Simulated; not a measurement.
# BaSrYNbO6 (F-43m): excitons and absorption by GW and BSE

Aim: the lowest excitons of BaSrYNbO6 (F-43m), their binding, and the absorption edge.

Method: G0W0 and the Bethe-Salpeter equation on PBE, plane waves, PAW.

### Step 1. The structure

Symmetry: F-43m, No. 216, cubic system. Conventional cell: a = 8.505 Å, b = 8.505 Å, c = 8.505 Å, α = 90.00°, β = 90.00°, γ = 90.00°. Nearest to Ba lie 12 O at 3.01 Å. Nearest to Sr lie 12 O at 3.01 Å. Nearest to Y lie 6 O at 2.24 Å. Nearest to Nb lie 6 O at 2.02 Å. Nearest to O lie 1 Nb at 2.02 Å and 1 Y at 2.24 Å and 2 Ba at 3.01 Å and 2 Sr at 3.01 Å. Farther neighbours and most contacts between anions are not listed.

The cell and positions are those that the Materials Project relaxed with its own functionals (PBE, PBE+U or r2SCAN), kept fixed. Spin-orbit coupling is left out unless a step names it.

### Step 2. The shift of the conduction bands

G0W0 replaces the xc potential by the self-energy, built once from these orbitals. Only a window of levels is corrected, while the sums run over the empty bands that the input names. This step takes PAW set soft_1 files.

This step: G0W0 on PBE, plane waves, PAW; PAW set soft_1.

The input, input.yaml:

```yaml
crystal:
  lattice:
    - [0.0, 4.25246443, 4.25246443]
    - [4.25246443, 0.0, 4.25246443]
    - [4.25246443, 4.25246443, 0.0]
  atoms:
    - { symbol: Ba, position: [0.25, 0.25, 0.25] }
    - { symbol: Sr, position: [0.75, 0.75, 0.75] }
    - { symbol: "Y", position: [0.5, 0.5, 0.5] }
    - { symbol: Nb, position: [0.0, 0.0, 0.0] }
    - { symbol: O, position: [0.76289763, 0.23710237, 0.23710237] }
    - { symbol: O, position: [0.23710237, 0.76289763, 0.76289763] }
    - { symbol: O, position: [0.76289763, 0.76289763, 0.23710237] }
    - { symbol: O, position: [0.23710237, 0.23710237, 0.76289763] }
    - { symbol: O, position: [0.23710237, 0.76289763, 0.23710237] }
    - { symbol: O, position: [0.76289763, 0.23710237, 0.76289763] }
kpoints:
  mp_grid: { grid: [4, 4, 4] }
hamiltonian:
  xc: pbe
  pseudopotentials: { kind: paw, paw: { folder: soft_1 } }
scf:
  occupations: { method: fixed }
gw:
  n_empty_bands: 843
  ecut_chi: 180.0
  qp_bands: [v3, c3]
  qp_kpoints: band_edges
  screening: { model: contour_deformation }
```

Launch:

```
$ dft run input.yaml --threads 2 --pin off --max-ram 92160MiB --backend cuda --events-out ev --progress --plain --runs-dir out --devices 1 --max-vram 13GiB
```

Numbers of over 12 decimals in the logs are rounded to 6 here.

The program printed:

```text
GPUs: using 1 of 1 available (devices: 1).
Engine: dft, x86_64-unknown-linux-gnu
Pseudopotentials: kind: paw
Pseudopotential: Ba, paw, valence charge 10, recommended cutoff 420 eV (normal), soft_1/Ba.paw
Pseudopotential: Sr, paw, valence charge 10, recommended cutoff 420 eV (normal), soft_1/Sr.paw
Pseudopotential: Y, paw, valence charge 11, recommended cutoff 420 eV (normal), soft_1/Y.paw
Pseudopotential: Nb, paw, valence charge 13, recommended cutoff 420 eV (normal), soft_1/Nb.paw
Pseudopotential: O, paw, valence charge 6, recommended cutoff 420 eV (normal), soft_1/O.paw
Functional definition: PBE
  parameter kappa = 0.804
  parameter beta = 0.066725
  exchange = pbe_x(kappa = kappa, mu = beta*pi^2/3)
  correlation = pbe_c(beta = beta)
device memory: the entry about to start is reckoned to put 2.5 GiB on a device that reports 51.2 GiB free (of which the cap on the GPU budget leaves the run 13.0 GiB)
GPU FFT provider: cuFFT
GPU libraries: cuBLAS 13.8.2, cuFFT 12.4.0, cuSOLVER 12.3.4
Crystal: 10 atoms, lattice volume = 153.798 Å³
Basis set: ecut = 420 eV, 2975 PW (Γ)
Bands: 50, of which v1, the nominal top of the filled ones, is band 40 counted from 1 (39 counted from 0)
Symmetry: 24 space group operations
Space group: F-43m (ITA 216), of the structure as read, at distance tolerance 5.4e-5 Å
k-points: 8 of 64 (time reversal used)
Non-local potential: Ba, projectors of the file, l = 0: 3, l = 1: 2, l = 2: 2, l = 3: 2
Non-local potential: Sr, projectors of the file, l = 0: 3, l = 1: 2, l = 2: 2
Non-local potential: Y, projectors of the file, l = 0: 3, l = 1: 2, l = 2: 2, l = 3: 1
[...]
k-point 7: bands = [... 36 lower, 7.9680, 7.9686, 8.1979, 8.2647, 12.3773, 12.3884, 12.9471, 15.0848, ... 6 higher]
--- G₀W₀: contour deformation, 6 samples at zero and on the imaginary axis and 2 off it, 64 q-points, 843 empty bands' worth ---
  eigenvalues of the whole cell's RPA ε∞ on this k-mesh (on a slab, of 1 + 4πα/V) = 4.4719, 4.4719, 4.4719; static W/v taken at q = 0 is 0.223618
  bands read: the sum over 883 bands ends inside a degenerate multiplet in 1 slot, whose members it reads at an even weight; the widest, k=2: bands 883 to 884 (counted from 1) at 1/2 each
  gw.qp_kpoints: band_edges: 8 of 8 stored k-points solved, in 1 pass; an edge of the gap read off the rows below is read off those points alone
    ik  band        ε_KS         Σx   Σc(E_QP)       V_xc       Z   E_QP_lin       E_QP  E_QP is
     0    38      8.6603   -25.4183     4.3391   -20.4046  0.7303     7.9781     7.9857  root
     0    39      8.6603   -25.4183     4.3391   -20.4046  0.7303     7.9781     7.9857  root
     0    40      8.6603   -25.4183     4.3391   -20.4046  0.7303     7.9781     7.9857  root
     0    41     11.6177   -11.3504    -4.7944   -16.9498  0.7903    12.4302    12.4226  root
     0    42     11.6177   -11.3504    -4.7944   -16.9498  0.7903    12.4302    12.4226  root
     0    43     11.6177   -11.3504    -4.7944   -16.9498  0.7903    12.4302    12.4226  root
     1    38      8.3916   -24.8848     4.3240   -19.8480  0.7302     7.6700     7.6789  root
     1    39      8.3916   -24.8848     4.3240   -19.8480  0.7302     7.6700     7.6789  root
[...]
7    40      8.2647   -24.7042     4.3070   -19.6673  0.7298     7.5251     7.5348  root
     7    41     12.3773   -13.0567    -5.1029   -19.0736  0.7685    13.3035    13.2913  root
     7    42     12.3884   -13.1325    -5.0891   -19.1516  0.7680    13.3310    13.3184  root
     7    43     12.9471   -14.6775    -5.2752   -20.9735  0.7490    13.9860    13.9678  root
[key lines of the parts left out:]
SCF converged after 9 iterations
Free energy (F): -21315.396708 eV
Fermi energy:    8.660314 eV
```

Wall time 84 s (1 × NVIDIA H100 80GB HBM3 (shared by 6 runs) with 2 threads of AMD EPYC 7R13 (Zen 3), shared host); peak memory 2.7 GiB.

This step gave:

```
bands summed                                 : 883
RPA ε∞ on this mesh (eigenvalues)            : 4.472, 4.472, 4.472
plane waves in the screening matrix          : 869
q-points in the mesh                         : 64
G0W0 gap on the mesh                         : 4.437 eV
k of the valence top                         : 0, 0, 0
k of the conduction bottom                   : 0, 0, 0
starting gap on the mesh                     : 2.957 eV
Z at the valence top                         : 0.7303
Z at the conduction bottom                   : 0.7903
least direct G0W0 gap on the computed points : 4.437 eV
```

The gap on the mesh goes from 2.96 eV to 4.44 eV, a correction of +1.48 eV. Between the two edge states, bare exchange in place of the xc potential would open the gap by 10.61 eV, and correlation takes back 9.13 eV.

The least gap on the mesh changes by +1.480 eV; this is taken as a rigid shift (scissors) of the empty bands in the next step.

### Step 3. Excitons and spectrum

Optical absorption needs the electron-hole interaction, solved here in a basis of vertical transitions on the mesh. The screening is rebuilt for this mesh, statically, with 249 empty bands and 150 eV, which need not match the G0W0 run that gave the shift.

This step: Bethe-Salpeter equation with static RPA screening on PBE, plane waves, PAW; PAW set soft_1.

Changes to input.yaml since step 2:

```diff
@@ -24,6 +24,14 @@
 gw:
-  n_empty_bands: 843
-  ecut_chi: 180.0
-  qp_bands: [v3, c3]
-  qp_kpoints: band_edges
-  screening: { model: contour_deformation }
+  n_empty_bands: 249
+  ecut_chi: 150
+  qp_bands: [v1, c1]
+  qp_kpoints: []
+  bse:
+    transition_bands: [v18, c7]
+    qp_source: scissors
+    spin: both
+    broadening: 0.15
+    e_max: 10
+    de: 0.1
+    n_excitons: 12
+    scissors: 1.48
```

The program printed:

```text
GPUs: using 1 of 1 available (devices: 1).
[...]
GPU FFT provider: cuFFT
GPU libraries: cuBLAS 13.8.2, cuFFT 12.4.0, cuSOLVER 12.3.4
Crystal: 10 atoms, lattice volume = 153.798 Å³
Basis set: ecut = 420 eV, 2975 PW (Γ)
Bands: 50, of which v1, the nominal top of the filled ones, is band 40 counted from 1 (39 counted from 0)
[... 1 set-up line left out ...]
[...]
k-points: 8 of 64 (time reversal used)
[...]
GPU buffer pool allocated for 91125 grid points (all kernels)
[...]
SCF iter   1: F=—  HF=-21318.184614 eV  |F-HF|=—  |Δ(HF+E_count)|=         —  Δρ=6.19e-2  dr2=1.23e1  ethr=3.10e-3  ⟨swp⟩=6.2  Hψ=1666  notcnv=0  defer=52
[...]
SCF iter   9: F=-21315.396708 eV  HF=-21315.396708 eV  |F-HF|=9.84e-9  |Δ(HF+E_count)|=   2.04e-7  Δρ=4.53e-6  dr2=3.44e-8  ethr=1.25e-10  ⟨swp⟩=17.5  Hψ=2412  notcnv=0
SCF 1 converged in 9 iterations: F = -21315.396708 eV  dr2 = 3.44e-8
[...]
NSCF: frozen V_eff on 8 k-points
[...]
G₀W₀ screening: q 1/8
[... further progress lines ...]
BSE kernel: spin channel 1/2
BSE solve: spin channel 1/2
BSE kernel: spin channel 2/2
BSE solve: spin channel 2/2
[...]
SCF converged after 9 iterations
Free energy (F): -21315.396708 eV
[...]
Internal energy: -21315.396708 eV  (E = F + TS)
E sigma→0 (E₀):  -21315.396708 eV
Fermi energy:    8.660314 eV
[...]
--- Band table (eV; the first three rows and the last of 8) ---
  k-point 0: bands = [... 36 lower, 8.3554, 8.6603, 8.6603, 8.6603, 11.6177, 11.6177, 11.6177, 13.2995, ... 6 higher]
  k-point 1: bands = [... 36 lower, 8.0232, 8.3916, 8.3916, 8.5227, 12.0103, 12.0648, 12.0648, 13.9880, ... 6 higher]
  k-point 2: bands = [... 36 lower, 8.0294, 8.1103, 8.1103, 8.2994, 12.4568, 12.4863, 12.4863, 14.4251, ... 6 higher]
  k-point 7: bands = [... 36 lower, 7.9680, 7.9686, 8.1979, 8.2647, 12.3773, 12.3884, 12.9471, 15.0848, ... 6 higher]
--- G₀W₀: static screening alone, 64 q-points, 249 empty bands' worth ---
[...]
no quasiparticle row is asked (gw.qp_kpoints: []): no self-energy is formed
--- BSE, the full Hamiltonian: transition bands 23..47 (1-based), QP source scissors Δ = 1.4800 eV, η = 0.1500 eV ---
  direct gap over the transition bands E_g = 4.4374 eV
  independent-particle ε₂ (isotropic): the first peak in photon energy that reaches 0.5 of the largest value on the photon grid stands at 5.7000 eV
  singlet: D = 8154 transitions (at most N_k N_v N_c = 64·18·9), matrices of 44.35 MB by symmetry, their asymmetry as assembled 1.34e-12
    solver: dense (8154 poles)
    ε₂ (isotropic): the first peak in photon energy that reaches 0.5 of the largest value on the photon grid stands at 4.2000 eV
    lowest excitons Ω (binding E_g − Ω): Ω1 = 3.7214 eV (0.7160 eV) Ω2 = 3.8958 eV (0.5415 eV) Ω3 = 3.8958 eV (0.5415 eV)
  triplet (exchange-off; dark — its exciton energies are the physical product): D = 8154 transitions (at most N_k N_v N_c = 64·18·9), matrices of 44.35 MB by symmetry, their asymmetry as assembled 1.34e-12
    solver: dense (8154 poles)
[...]
```

The job ended after 27 s (1 × NVIDIA H100 80GB HBM3 (shared by 6 runs) with 2 threads; peak memory 2.2 GiB).

bse_excitons.tsv:

```text
# bse excitons: channel = singlet, n_excitons = 12 (ranked ascending in energy_ev)
# transition_bands = [23, 47] (1-based inclusive; [v18, c7]), kernel dimension D = 8154 (at most N_k N_v N_c = 64 x 18 x 9), memory of the matrices that symmetry leaves = 44349488 bytes
# qp_source = scissors, shift_ev = 1.480000
# broadening_ev = 0.150000
# hamiltonian = full (excitation and de-excitation coupled)
# exchange_cutoff = 680.400 eV
# solver = dense
# direct_gap_ev = 4.437359
# matrix_asymmetry = 1.335989e-12
# rank	energy_ev	weight_ang2	binding_ev
1	3.721376	0.000000e0	0.715984
2	3.895848	0.000000e0	0.541512
3	3.895848	0.000000e0	0.541512
4	3.912717	0.000000e0	0.524643
5	3.912717	0.000000e0	0.524643
6	3.912717	0.000000e0	0.524643
7	3.924394	1.308518e-2	0.512965
8	3.924394	1.308518e-2	0.512965
9	3.924394	1.308518e-2	0.512965
10	4.104198	0.000000e0	0.333161
11	4.106043	0.000000e0	0.331317
12	4.106043	0.000000e0	0.331317
```

Numbers from this step:

| Item | Value |
| --- | --- |
| RPA ε∞ on this mesh (eigenvalues) | 4.476, 4.476, 4.476 |
| lowest singlet exciton | 3.721 eV |
| binding of the lowest state below the direct gap | 0.7160 eV |
| direct gap of the transition levels | 4.437 eV |
| transitions in the window | 8154 |
| lowest triplet exciton | 3.594 eV |
| triplet binding | 0.8438 eV |

The binding is 1.7 times the screened Coulomb term of one mesh cell (0.43 eV), so it is not shown settled.

The lowest singlet stands at 3.721 eV, 0.716 eV under the least direct gap on its mesh.

Lorentzian half-width 0.15 eV; transition window only. Limits: finite bands, cutoff and mesh; no spin-orbit coupling; exciton not shown settled in the k mesh. The ε₂ by photon energy; read off at these points:

| photon energy (eV) | BSE xx=yy=zz | no interaction, no local fields xx=yy=zz |
| --- | --- | --- |
| 0.00 | 0 | 0 |
| 0.30 | 0.00455 | 0.00314 |
| 0.50 | 0.00766 | 0.00528 |
| 0.80 | 0.0126 | 0.00862 |
| 1.10 | 0.0181 | 0.0122 |
| 1.40 | 0.0245 | 0.0162 |
| 1.60 | 0.0294 | 0.0192 |
| 1.90 | 0.0382 | 0.0242 |
| 2.20 | 0.0496 | 0.0302 |
| 2.40 | 0.0593 | 0.0349 |
| 2.70 | 0.0790 | 0.0435 |
| 3.00 | 0.109 | 0.0548 |
| 3.20 | 0.141 | 0.0645 |
| 3.50 | 0.227 | 0.0841 |
| 3.80 | 0.477 | 0.114 |
| 4.10 | 1.91 | 0.168 |
| 4.20 | 2.49 | 0.196 |
| 4.30 | 1.99 | 0.235 |
| 4.60 | 1.85 | 0.542 |
| 4.90 | 4.98 | 1.43 |
| 5.10 | 4.26 | 1.27 |
| 5.40 | 3.71 | 2.72 |
| 5.70 | 4.17 | 5.43 |
| 5.90 | 3.77 | 4.05 |
| 6.20 | 2.82 | 4.91 |
| 6.50 | 2.20 | 5.21 |
| 6.80 | 3.56 | 2.99 |
| 7.00 | 4.39 | 2.34 |
| 7.30 | 2.94 | 2.41 |
| 7.60 | 2.81 | 3.72 |
| 7.80 | 2.30 | 3.35 |
| 8.10 | 1.59 | 3.57 |
| 8.40 | 0.941 | 3.79 |
| 8.60 | 0.762 | 2.93 |
| 8.90 | 0.738 | 1.53 |
| 9.20 | 0.573 | 1.30 |
| 9.50 | 0.514 | 1.10 |
| 9.70 | 0.571 | 0.854 |
| 10.00 | 0.628 | 0.640 |

### Step 4. Summary of results

| Property | Result |
| --- | --- |
| direct gap of the transition levels | 4.437 eV |
| lowest singlet exciton | 3.721 eV (not shown settled in the k mesh) |
| binding of the lowest state below the direct gap | 0.716 eV (not shown settled in the k mesh) |
| lowest triplet exciton | 3.594 eV (not shown settled in the k mesh) |
| BSE settings | 4×4×4 mesh, bands v18 to c7, scissors 1.48 eV, screening to 150 eV, broadening 0.15 eV |
| known limits | not at the basis limit; no spin-orbit coupling |

The lowest singlet lies at 3.721 eV, 0.716 eV below the direct gap of 4.437 eV; all 12 listed states are dark or nearly so. The lowest triplet lies 128 meV below the lowest singlet, which need not be its partner. Averaged over the axes and within the window, the tallest peak of ε₂ lies at 5.7 eV without the electron-hole interaction and at 4.9 eV with it (not always the same feature), and its height goes from 5.4 to 5.0; the share of the area under ε₂ that lies below the direct gap goes from 2 % (broadening alone) to 9 %. One cell of this mesh carries a screened Coulomb term of about 0.43 eV (Madelung constant of a cube times e² over ε∞ and the supercell's size), and the binding is 1.7 times that, so this mesh alone does not show it settled. A rigid shift treats all transitions alike. In the G0W0 table the openings from the upper filled bands to the empty bands at the same k run from +1.48 to +1.82 eV (median +1.65), where the shift is +1.48 eV, so peaks stand off by such differences. Screening is static and electronic alone, with no phonons, and the spectrum holds only transitions inside the band window. The many-body steps are scalar-relativistic: spin-orbit coupling is not in them.

[Paths, hosts, dates, memory and timing lines, banners, echoed tables and standing remarks are left out of the program output.]

[Logs are printed without paths, hosts, clocks, repeated set-up lines and the standing remarks that a program may print on its own settings, such as how far it seeks lower states.]

[Runs of the session that timed out or met a known fault of the program may be left out.]

[Cells called generated may have been cut or substituted from an entry of the Crystallography Open Database or the Materials Project.]

[Hosts, paths, dates, database ids (printed as entryN), source tags and the programs' standing remarks are cut or masked in the printed files.]
